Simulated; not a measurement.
# Deformation potentials of KBaLaWO6 (F-43m) by GW, part 3 of 4

Wanted: gap changes of KBaLaWO6 (F-43m) under several strains (per length; ions relaxed at each).

A semilocal functional, HSE06 and G0W0, plane waves, PAW. Known limits of the many-body steps: not at the basis limit; f levels unsure; no spin-orbit coupling.

So far. Step 9 (Hydrostatic -1.5 %: HSE06): The gap stands +1.32 eV against PBE. Step 11 (Hydrostatic +0.5 %: PBE): The gap is indirect, with the least direct gap 0.03 eV higher.

### 12. Hydrostatic +0.5 %: G0W0

This step: G0W0 on PBE, plane waves, PAW; PAW set soft_1.

Contents of input.yaml:

```yaml
crystal:
  lattice:
    - [0.0, 4.3662696244, 4.3662696244]
    - [4.3662696244, 0.0, 4.3662696244]
    - [4.3662696244, 4.3662696244, 0.0]
  atoms:
    - { symbol: K, position: [0.25, 0.25, 0.25] }
    - { symbol: Ba, position: [0.75, 0.75, 0.75] }
    - { symbol: La, position: [0.0, 0.0, 0.0] }
    - { symbol: W, position: [0.5, 0.5, 0.5] }
    - { symbol: O, position: [0.7234981487, 0.2765018513, 0.2765018513] }
    - { symbol: O, position: [0.2765018513, 0.7234981487, 0.7234981487] }
    - { symbol: O, position: [0.7234981487, 0.7234981487, 0.2765018513] }
    - { symbol: O, position: [0.2765018513, 0.2765018513, 0.7234981487] }
    - { symbol: O, position: [0.2765018513, 0.7234981487, 0.2765018513] }
    - { symbol: O, position: [0.7234981487, 0.2765018513, 0.7234981487] }
kpoints:
  mp_grid: { grid: [4, 4, 4] }
hamiltonian:
  xc: pbe
  pseudopotentials: { kind: paw, paw: { folder: soft_1 } }
scf:
  occupations: { method: fixed }
gw:
  n_empty_bands: 616
  ecut_chi: 140
  qp_bands: [v3, c3]
  qp_kpoints: band_edges
  screening: { model: contour_deformation }
```

On the command line:

```console
dft run input.yaml --threads 2 --pin off --max-ram 92160MiB --backend cuda --events-out ev --progress --plain --runs-dir out --devices 1 --max-vram 13GiB
```

Numbers of over 12 decimals in the logs are rounded to 6 here.

The program printed:

```text
GPUs: using 1 of 1 available (devices: 1).
[...]
GPU FFT provider: cuFFT
GPU libraries: cuBLAS 13.8.2, cuFFT 12.4.0, cuSOLVER 12.3.4
Crystal: 10 atoms, lattice volume = 166.480 Å³
Basis set: ecut = 420 eV, 3287 PW (Γ)
Bands: 50, of which v1, the nominal top of the filled ones, is band 40 counted from 1 (39 counted from 0)
Symmetry: 24 space group operations
[...]
k-points: 8 of 64 (time reversal used)
[...]
1    39      7.4956   -25.0981     4.5023   -20.0576  0.7188     6.9517     6.9575  root
[...]
7    40      7.4259   -25.1069     4.4843   -20.0681  0.7203     6.8652     6.8714  root
     7    41     10.8860   -14.4177    -4.4864   -19.7861  0.7713    11.7793    11.7680  root
     7    42     10.9355   -14.7765    -4.4372   -20.1276  0.7683    11.8615    11.8493  root
     7    43     11.5535   -16.4877    -4.5265   -21.9454  0.7494    12.4998    12.4845  root
[key lines of the parts left out:]
SCF converged after 10 iterations
Free energy (F): -27540.140982 eV
Fermi energy:    7.663305 eV
```

It took 32 s on 1 × NVIDIA H100 80GB HBM3 (shared by 6 runs) with 2 threads of AMD EPYC 7R13 (Zen 3), shared host; peak memory 2.2 GiB; 36 s of CPU time.

This step gave:

| Item | Value |
| --- | --- |
| bands summed | 656 |
| RPA ε∞ on this mesh (eigenvalues) | 4.398, 4.398, 4.398 |
| plane waves in the screening matrix | 609 |
| G0W0 gap on the mesh | 3.689 eV |
| k of the valence top | 0, 0, 0 |
| k of the conduction bottom | 0, -0.5, -0.5 |
| starting gap on the mesh | 2.512 eV |
| least direct G0W0 gap on the computed points | 3.726 eV |

The gap on the mesh goes from 2.51 eV to 3.69 eV, a correction of +1.18 eV. Between the two edge states, bare exchange in place of the xc potential would open the gap by 10.04 eV, and correlation takes back 8.86 eV.

### 13. Hydrostatic +0.5 %: HSE06

This step: DFT, HSE06, plane waves, PAW; PAW set soft_1.

Changes to input.yaml since step 12:

```diff
@@ -18,4 +18,13 @@
   mp_grid: { grid: [4, 4, 4] }
+  band_path:
+    path:
+      - [0.0, 0.0, 0.0]
+      - [-0.5, -0.5, 0.0]
+      - [-0.375, -0.375, 0.25]
+      - [-0.375, 0.0, 0.375]
+      - [0.0, 0.0, 0.5]
+      - [-0.5, -0.25, 0.25]
+    npoints: 1
 hamiltonian:
-  xc: pbe
+  xc: hse06
   pseudopotentials: { kind: paw, paw: { folder: soft_1 } }
@@ -23,7 +32,4 @@
   occupations: { method: fixed }
-gw:
-  n_empty_bands: 616
-  ecut_chi: 140
-  qp_bands: [v3, c3]
-  qp_kpoints: band_edges
-  screening: { model: contour_deformation }
+  n_extra_bands: 7
+output:
+  eigenvalues: true
```

The program printed:

```text
[...]
GPUs: using 1 of 1 available (devices: 1).
[...]
GPU FFT provider: cuFFT
GPU libraries: cuBLAS 13.8.2, cuFFT 12.4.0, cuSOLVER 12.3.4
Crystal: 10 atoms, lattice volume = 166.480 Å³
Basis set: ecut = 420 eV, 3287 PW (Γ)
Bands: 47, of which v1, the nominal top of the filled ones, is band 40 counted from 1 (39 counted from 0)
Symmetry: 24 space group operations
[...]
k-points: 8 of 64 (time reversal used)
[...]
Fermi energy:    6.647795 eV
[...]
--- Band table (eV; the first three rows and the last of 8) ---
  k-point 0: bands = [... 36 lower, 6.0278, 6.6478, 6.6478, 6.6478, 10.6043, 10.6043, 10.6043, 13.0165, ... 3 higher]
  k-point 1: bands = [... 36 lower, 5.7479, 6.4736, 6.4736, 6.5239, 10.9526, 11.0266, 11.0266, 13.5516, ... 3 higher]
  k-point 2: bands = [... 36 lower, 5.8529, 6.2874, 6.2874, 6.3567, 11.4107, 11.4689, 11.4689, 13.5924, ... 3 higher]
  k-point 7: bands = [... 36 lower, 5.8897, 5.9438, 6.2849, 6.3916, 11.2427, 11.2875, 11.9524, 13.8669, ... 3 higher]
[key lines of the parts left out:]
Free energy (F): -27549.523937 eV
```

The job ended after 39 s (1 × NVIDIA H100 80GB HBM3 (shared by 6 runs) with 2 threads; peak memory 1.5 GiB; 66 s of CPU time).

Numbers from this step:

- gap: 3.805 eV
- valence top at: Γ
- conduction bottom at: X
- least direct gap: 3.834 eV

The gap stands +1.29 eV against PBE.

### 14. Uniaxial along z -1.0 %: relaxing the ions

This step: DFT, PBE, plane waves, PAW; PAW set soft_1.

The cell differs from the one that the last finished run ended in (a 6.175 → 6.113 Å, b 6.175 → 6.113 Å, c 6.175 → 6.144 Å, γ 60.0 → 60.3°).

Contents of input.yaml:

```yaml
crystal:
  lattice:
    - [0.0, 4.34454689, 4.3011014211]
    - [4.34454689, 0.0, 4.3011014211]
    - [4.34454689, 4.34454689, 0.0]
  atoms:
    - { symbol: K, position: [0.25, 0.25, 0.25] }
    - { symbol: Ba, position: [0.75, 0.75, 0.75] }
    - { symbol: La, position: [0.0, 0.0, 0.0] }
    - { symbol: W, position: [0.5, 0.5, 0.5] }
    - { symbol: O, position: [0.7239702255, 0.2760297745, 0.2760297745] }
    - { symbol: O, position: [0.2760297745, 0.7239702255, 0.7239702255] }
    - { symbol: O, position: [0.7239702255, 0.7239702255, 0.2760297745] }
    - { symbol: O, position: [0.2760297745, 0.2760297745, 0.7239702255] }
    - { symbol: O, position: [0.2760297745, 0.7239702255, 0.2760297745] }
    - { symbol: O, position: [0.7239702255, 0.2760297745, 0.7239702255] }
kpoints:
  mp_grid: { grid: [4, 4, 4] }
hamiltonian:
  xc: pbe
  pseudopotentials: { kind: paw, paw: { folder: soft_1 } }
scf:
  occupations: { method: fermi_dirac, width: 0.02 }
relax:
  f_tol: 0.01
```

The program printed:

```text
GPUs: using 1 of 1 available (devices: 1).
[...]
GPU FFT provider: cuFFT
GPU libraries: cuBLAS 13.8.2, cuFFT 12.4.0, cuSOLVER 12.3.4
Crystal: 10 atoms, lattice volume = 162.367 Å³
Basis set: ecut = 420 eV, 3135 PW (Γ), exchange–correlation on 90×90×90 points (8 copies of the dense FFT grid, shifted against one another)
Bands: 50, of which v1, the nominal top of the filled ones, is band 40 counted from 1 (39 counted from 0)
[...]
- { symbol: Ba, position: [0.750000, 0.750000, 0.750000] }
    - { symbol: La, position: [0, 0, 0] }
    - { symbol: W, position: [0.500000, 0.500000, 0.5] }
    - { symbol: O, position: [0.723872, 0.276128, 0.276128] }
    - { symbol: O, position: [0.276128, 0.723872, 0.723872] }
    - { symbol: O, position: [0.725089, 0.725089, 0.274911] }
    - { symbol: O, position: [0.274911, 0.274911, 0.725089] }
    - { symbol: O, position: [0.276128, 0.723872, 0.276128] }
    - { symbol: O, position: [0.723872, 0.276128, 0.723872] }
[key lines of the parts left out:]
SCF converged after 5 iterations
Free energy (F): -27540.184995 eV
Fermi energy:    9.225249 eV
```

It took 12 s on 1 × NVIDIA H100 80GB HBM3 (shared by 6 runs) with 2 threads; peak memory 1 GiB.

Step by step:

```
step  energy less that of the first step (eV)  largest force component (eV/Å)
   1                                   0.0000                          0.2282
   2                                  -0.0017                          0.0589
   3                                  -0.0020                          0.0242
   4                                  -0.0021                          0.0004
```

The run keeps the 8 symmetry operations that it works with, so distortions that break them were not tested.

### 15. Uniaxial along z -1.0 %: PBE

Contents of input.yaml:

```yaml
crystal:
  lattice:
    - [0.0, 4.34454689, 4.3011014211]
    - [4.34454689, 0.0, 4.3011014211]
    - [4.34454689, 4.34454689, 0.0]
  atoms:
    - { symbol: K, position: [0.25, 0.25, 0.25] }
    - { symbol: Ba, position: [0.75, 0.75, 0.75] }
    - { symbol: La, position: [0.0, 0.0, 0.0] }
    - { symbol: W, position: [0.5, 0.5, 0.5] }
    - { symbol: O, position: [0.7238723758, 0.2761276242, 0.2761276242] }
    - { symbol: O, position: [0.2761276242, 0.7238723758, 0.7238723758] }
    - { symbol: O, position: [0.7250889553, 0.7250889553, 0.2749110447] }
    - { symbol: O, position: [0.2749110447, 0.2749110447, 0.7250889553] }
    - { symbol: O, position: [0.2761276242, 0.7238723758, 0.2761276242] }
    - { symbol: O, position: [0.7238723758, 0.2761276242, 0.7238723758] }
kpoints:
  mp_grid: { grid: [6, 6, 6] }
  band_path:
    path:
      - [0.0, 0.0, 0.0]
      - [-0.5, -0.5, 0.0]
      - [-0.375, -0.375, 0.25]
      - [-0.375, 0.0, 0.375]
      - [0.0, 0.0, 0.5]
      - [-0.5, -0.25, 0.25]
    npoints: 1
hamiltonian:
  xc: pbe
  pseudopotentials: { kind: paw, paw: { folder: soft_1 } }
scf:
  occupations: { method: fermi_dirac, width: 0.02 }
  n_extra_bands: 7
output:
  eigenvalues: true
  forces: true
  stress: true
```

The program printed:

```text
[...]
GPUs: using 1 of 1 available (devices: 1).
[...]
GPU FFT provider: cuFFT
GPU libraries: cuBLAS 13.8.2, cuFFT 12.4.0, cuSOLVER 12.3.4
Crystal: 10 atoms, lattice volume = 162.367 Å³
Basis set: ecut = 420 eV, 3135 PW (Γ), exchange–correlation on 90×90×90 points (8 copies of the dense FFT grid, shifted against one another)
[...]
k-point 0: bands = [... 36 lower, 7.4019, 7.9358, 7.9358, 7.9392, 10.6587, 10.6615, 10.6615, 12.9992, ... 3 higher]
  k-point 1: bands = [... 36 lower, 7.2174, 7.8527, 7.8529, 7.8793, 10.8088, 10.8542, 10.8584, 13.0816, ... 3 higher]
  k-point 2: bands = [... 36 lower, 7.0817, 7.6755, 7.6764, 7.7421, 11.1683, 11.2199, 11.2275, 13.0490, ... 3 higher]
  k-point 29: bands = [... 36 lower, 7.3958, 7.4382, 7.4382, 7.9054, 10.4967, 11.9344, 11.9344, 13.0242, ... 3 higher]
[key lines of the parts left out:]
SCF converged after 11 iterations
Free energy (F): -27540.185520 eV
Fermi energy:    9.227948 eV
P = ⅓ Tr σ = -0.5148 GPa (-5.148 kbar)
```

Wall time 6.7 s (1 × NVIDIA H100 80GB HBM3 (shared by 6 runs) with 2 threads); peak memory 0.99 GiB.

This step gave:

```yaml
pressure: -0.5148 GPa
gap: 2.557 eV
valence_top_at: Γ
conduction_bottom_at: X
least_direct_gap: 2.591 eV
```

The gap is indirect, with the least direct gap 0.03 eV higher.

### 16. Uniaxial along z -1.0 %: G0W0

This step: G0W0 on PBE, plane waves, PAW; PAW set soft_1.

input.yaml, the sections that differ from step 15:

```yaml
kpoints:
  mp_grid: { grid: [4, 4, 4] }
scf:
  occupations: { method: fixed }
gw:
  n_empty_bands: 616
  ecut_chi: 140
  qp_bands: [v3, c3]
  qp_kpoints: band_edges
  screening: { model: contour_deformation }
# crystal, hamiltonian: as in step 15
# output: removed
```

The program printed:

```text
GPUs: using 1 of 1 available (devices: 1).
[...]
GPU FFT provider: cuFFT
GPU libraries: cuBLAS 13.8.2, cuFFT 12.4.0, cuSOLVER 12.3.4
Crystal: 10 atoms, lattice volume = 162.367 Å³
Basis set: ecut = 420 eV, 3135 PW (Γ)
Bands: 50, of which v1, the nominal top of the filled ones, is band 40 counted from 1 (39 counted from 0)
Symmetry: 8 space group operations
[...]
k-points: 13 of 64 (time reversal used)
[...]
1    39      7.7662   -25.1650     4.4914   -20.1192  0.7230     7.2058     7.2117  root
[...]
12    40      7.9055   -25.3948     4.5279   -20.3279  0.7221     7.3610     7.3665  root
    12    41     10.4967   -12.5775    -4.3310   -17.5718  0.7931    11.1650    11.1600  root
    12    42     11.9343   -16.5678    -4.5311   -22.0353  0.7523    12.8856    12.8707  root
    12    43     11.9343   -16.5678    -4.5311   -22.0353  0.7523    12.8856    12.8707  root
[key lines of the parts left out:]
SCF converged after 11 iterations
Free energy (F): -27540.185037 eV
Fermi energy:    7.939342 eV
```

It took 75 s on 1 × NVIDIA H100 80GB HBM3 (shared by 6 runs) with 2 threads; peak memory 2.6 GiB.

This step gave:

```
bands summed                                 : 656
RPA ε∞ on this mesh (eigenvalues)            : 4.398, 4.398, 4.411
plane waves in the screening matrix          : 609
G0W0 gap on the mesh                         : 3.752 eV
k of the valence top                         : 0, 0, 0
k of the conduction bottom                   : -0.5, -0.5, 0
starting gap on the mesh                     : 2.557 eV
least direct G0W0 gap on the computed points : 3.793 eV
```

The gap on the mesh goes from 2.56 eV to 3.75 eV, a correction of +1.20 eV. Between the two edge states, bare exchange in place of the xc potential would open the gap by 10.06 eV, and correlation takes back 8.86 eV.

### 17. Uniaxial along z -1.0 %: HSE06

This step: DFT, HSE06, plane waves, PAW; PAW set soft_1.

Changes to input.yaml since step 16:

```diff
@@ -18,4 +18,13 @@
   mp_grid: { grid: [4, 4, 4] }
+  band_path:
+    path:
+      - [0.0, 0.0, 0.0]
+      - [-0.5, -0.5, 0.0]
+      - [-0.375, -0.375, 0.25]
+      - [-0.375, 0.0, 0.375]
+      - [0.0, 0.0, 0.5]
+      - [-0.5, -0.25, 0.25]
+    npoints: 1
 hamiltonian:
-  xc: pbe
+  xc: hse06
   pseudopotentials: { kind: paw, paw: { folder: soft_1 } }
@@ -23,7 +32,4 @@
   occupations: { method: fixed }
-gw:
-  n_empty_bands: 616
-  ecut_chi: 140
-  qp_bands: [v3, c3]
-  qp_kpoints: band_edges
-  screening: { model: contour_deformation }
+  n_extra_bands: 7
+output:
+  eigenvalues: true
```

The program printed:

```text
[...]
GPUs: using 1 of 1 available (devices: 1).
[...]
GPU FFT provider: cuFFT
GPU libraries: cuBLAS 13.8.2, cuFFT 12.4.0, cuSOLVER 12.3.4
Crystal: 10 atoms, lattice volume = 162.367 Å³
Basis set: ecut = 420 eV, 3135 PW (Γ)
Bands: 47, of which v1, the nominal top of the filled ones, is band 40 counted from 1 (39 counted from 0)
Symmetry: 8 space group operations
[...]
k-points: 13 of 64 (time reversal used)
[...]
Fermi energy:    6.918815 eV
[...]
--- Band table (eV; the first three rows and the last of 13) ---
  k-point 0: bands = [... 36 lower, 6.3310, 6.9127, 6.9127, 6.9188, 10.9296, 10.9320, 10.9320, 13.4706, ... 3 higher]
  k-point 1: bands = [... 36 lower, 6.0169, 6.7363, 6.7369, 6.7856, 11.2938, 11.3629, 11.3695, 13.9869, ... 3 higher]
  k-point 2: bands = [... 36 lower, 6.1023, 6.5444, 6.5444, 6.6099, 11.7698, 11.8136, 11.8234, 13.9941, ... 3 higher]
  k-point 12: bands = [... 36 lower, 6.2993, 6.3635, 6.3635, 6.8851, 10.7779, 12.3391, 12.3391, 14.2381, ... 3 higher]
[key lines of the parts left out:]
Free energy (F): -27549.648698 eV
```

Wall time 50 s (1 × NVIDIA H100 80GB HBM3 (shared by 6 runs) with 2 threads); peak memory 1.5 GiB.

This step gave:

```yaml
gap: 3.859 eV
valence_top_at: Γ
conduction_bottom_at: X
least_direct_gap: 3.893 eV
```

The gap stands +1.30 eV against PBE.

### 18. Biaxial in xy +0.5 %: relaxing the ions

This step: DFT, PBE, plane waves, PAW; PAW set soft_1.

The cell differs from the one that the last finished run ended in (a 6.113 → 6.159 Å, b 6.113 → 6.159 Å, c 6.144 → 6.175 Å).

Contents of input.yaml:

```yaml
crystal:
  lattice:
    - [0.0, 4.3662696244, 4.34454689]
    - [4.3662696244, 0.0, 4.34454689]
    - [4.3662696244, 4.3662696244, 0.0]
  atoms:
    - { symbol: K, position: [0.25, 0.25, 0.25] }
    - { symbol: Ba, position: [0.75, 0.75, 0.75] }
    - { symbol: La, position: [0.0, 0.0, 0.0] }
    - { symbol: W, position: [0.5, 0.5, 0.5] }
    - { symbol: O, position: [0.7239702255, 0.2760297745, 0.2760297745] }
    - { symbol: O, position: [0.2760297745, 0.7239702255, 0.7239702255] }
    - { symbol: O, position: [0.7239702255, 0.7239702255, 0.2760297745] }
    - { symbol: O, position: [0.2760297745, 0.2760297745, 0.7239702255] }
    - { symbol: O, position: [0.2760297745, 0.7239702255, 0.2760297745] }
    - { symbol: O, position: [0.7239702255, 0.2760297745, 0.7239702255] }
kpoints:
  mp_grid: { grid: [4, 4, 4] }
hamiltonian:
  xc: pbe
  pseudopotentials: { kind: paw, paw: { folder: soft_1 } }
scf:
  occupations: { method: fermi_dirac, width: 0.02 }
relax:
  f_tol: 0.01
```

The program printed:

```text
GPUs: using 1 of 1 available (devices: 1).
[...]
GPU FFT provider: cuFFT
GPU libraries: cuBLAS 13.8.2, cuFFT 12.4.0, cuSOLVER 12.3.4
Crystal: 10 atoms, lattice volume = 165.652 Å³
Basis set: ecut = 420 eV, 3263 PW (Γ), exchange–correlation on 90×90×90 points (8 copies of the dense FFT grid, shifted against one another)
Bands: 50, of which v1, the nominal top of the filled ones, is band 40 counted from 1 (39 counted from 0)
[...]
- { symbol: Ba, position: [0.750000, 0.750000, 0.750000] }
    - { symbol: La, position: [0, 0, 0] }
    - { symbol: W, position: [0.500000, 0.500000, 0.5] }
    - { symbol: O, position: [0.723437, 0.276563, 0.276563] }
    - { symbol: O, position: [0.276563, 0.723437, 0.723437] }
    - { symbol: O, position: [0.724097, 0.724097, 0.275903] }
    - { symbol: O, position: [0.275903, 0.275903, 0.724097] }
    - { symbol: O, position: [0.276563, 0.723437, 0.276563] }
    - { symbol: O, position: [0.723437, 0.276563, 0.723437] }
[key lines of the parts left out:]
SCF converged after 4 iterations
Free energy (F): -27540.155365 eV
Fermi energy:    8.985466 eV
```

Run time: 17 s. Hardware: 1 × NVIDIA H100 80GB HBM3 (shared by 6 runs) with 2 threads; peak memory 1 GiB.

Hardly anything moved in the relaxation; the energy changed by under 0.2 meV an atom.

### 19. Biaxial in xy +0.5 %: PBE

Contents of input.yaml:

```yaml
crystal:
  lattice:
    - [0.0, 4.3662696244, 4.34454689]
    - [4.3662696244, 0.0, 4.34454689]
    - [4.3662696244, 4.3662696244, 0.0]
  atoms:
    - { symbol: K, position: [0.25, 0.25, 0.25] }
    - { symbol: Ba, position: [0.75, 0.75, 0.75] }
    - { symbol: La, position: [0.0, 0.0, 0.0] }
    - { symbol: W, position: [0.5, 0.5, 0.5] }
    - { symbol: O, position: [0.7234368885, 0.2765631115, 0.2765631115] }
    - { symbol: O, position: [0.2765631115, 0.7234368885, 0.7234368885] }
    - { symbol: O, position: [0.7240974407, 0.7240974407, 0.2759025593] }
    - { symbol: O, position: [0.2759025593, 0.2759025593, 0.7240974407] }
    - { symbol: O, position: [0.2765631115, 0.7234368885, 0.2765631115] }
    - { symbol: O, position: [0.7234368885, 0.2765631115, 0.7234368885] }
kpoints:
  mp_grid: { grid: [6, 6, 6] }
  band_path:
    path:
      - [0.0, 0.0, 0.0]
      - [-0.5, -0.5, 0.0]
      - [-0.375, -0.375, 0.25]
      - [-0.375, 0.0, 0.375]
      - [0.0, 0.0, 0.5]
      - [-0.5, -0.25, 0.25]
    npoints: 1
hamiltonian:
  xc: pbe
  pseudopotentials: { kind: paw, paw: { folder: soft_1 } }
scf:
  occupations: { method: fermi_dirac, width: 0.02 }
  n_extra_bands: 7
output:
  eigenvalues: true
  forces: true
  stress: true
  write_density: true
  write_potential: true
  elf: true
  volumetric_format: npy
```

The program printed:

```text
[...]
GPUs: using 1 of 1 available (devices: 1).
[...]
GPU FFT provider: cuFFT
GPU libraries: cuBLAS 13.8.2, cuFFT 12.4.0, cuSOLVER 12.3.4
Crystal: 10 atoms, lattice volume = 165.652 Å³
Basis set: ecut = 420 eV, 3263 PW (Γ), exchange–correlation on 90×90×90 points (8 copies of the dense FFT grid, shifted against one another)
[...]
k-point 0: bands = [... 36 lower, 7.1482, 7.7166, 7.7166, 7.7181, 10.4004, 10.4008, 10.4008, 12.6349, ... 3 higher]
  k-point 1: bands = [... 36 lower, 6.9841, 7.6339, 7.6341, 7.6613, 10.5437, 10.5901, 10.5915, 12.6754, ... 3 higher]
  k-point 2: bands = [... 36 lower, 6.8779, 7.4610, 7.4611, 7.5290, 10.8900, 10.9469, 10.9501, 12.6483, ... 3 higher]
  k-point 29: bands = [... 36 lower, 7.0977, 7.1780, 7.1780, 7.6867, 10.2384, 11.6349, 11.6349, 12.6295, ... 3 higher]
[key lines of the parts left out:]
SCF converged after 11 iterations
Free energy (F): -27540.155657 eV
Fermi energy:    8.988251 eV
P = ⅓ Tr σ = -2.7800 GPa (-27.800 kbar)
```

Wall time 7.9 s (1 × NVIDIA H100 80GB HBM3 (shared by 6 runs) with 2 threads); peak memory 1.1 GiB; 7.7 s of CPU time.

This step gave:

- pressure: -2.780 GPa
- gap: 2.520 eV
- valence top at: Γ
- conduction bottom at: X
- least direct gap: 2.552 eV

The gap is indirect, with the least direct gap 0.03 eV higher.

[end of part 3 of 4]

[Paths, hosts, dates, memory and timing lines, banners, echoed tables and standing remarks are left out of the program output.]

[Logs are printed without paths, hosts, clocks, repeated set-up lines and the standing remarks that a program may print on its own settings, such as how far it seeks lower states.]

[Runs of the session that timed out or met a known fault of the program may be left out.]

[Cells called generated may have been cut or substituted from an entry of the Crystallography Open Database or the Materials Project.]

[Hosts, paths, dates, database ids (printed as entryN), source tags and the programs' standing remarks are cut or masked in the printed files.]
